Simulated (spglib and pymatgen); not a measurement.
# CrI₂ structure problem

This cell was written in a non-standard basis with a shifted origin.

```
CrI2
1.0
   -1.97558     4.02093   -14.65747
    1.97558    -4.02093   -14.65747
    0.00000    -8.04187    14.65747
Cr I
4 8
Cartesian
 -0.38546  -6.10647   3.99739
 -0.38546  -2.81494 -17.98882
 -0.38546  -6.10647 -10.66008
 -0.38546  -2.81494  -3.33135
 -0.38546  -6.14065  -5.08746
 -0.38546  -6.14065   9.57001
 -0.38546  -2.78076   2.24127
  1.59012  -3.76259 -16.35334
 -0.38546  -2.78076 -12.41620
 -0.38546  -1.13789  -9.02460
  1.59012  -5.15882  -9.02460
 -0.38546   0.25834 -16.35334
```

Task: What is the symmetry of this crystal? Give space group, standard cell and sites.

Result: Orthorhombic, point group mm2, Pearson symbol oS12; the primitive cell holds 6 atoms. Sites, in one of the equivalent choices of origin:

Space group Cmc2₁ (No. 36); a = 3.9512 Å, b = 8.0419 Å, c = 14.6575 Å, α = β = γ = 90.00°

| atom | site | symmetry | x | y | z |
|---|---|---|---|---|---|
| Cr | 4a | m.. | 0.0000 | 0.2046 | 0.1236 |
| I | 4a | m.. | 0.0000 | 0.2089 | 0.7434 |
| I | 4a | m.. | 0.0000 | 0.5868 | 0.0120 |

Structure: Materials Project mp-567687, relaxed with DFT. Analysis: spglib and pymatgen, 0.01 Å.
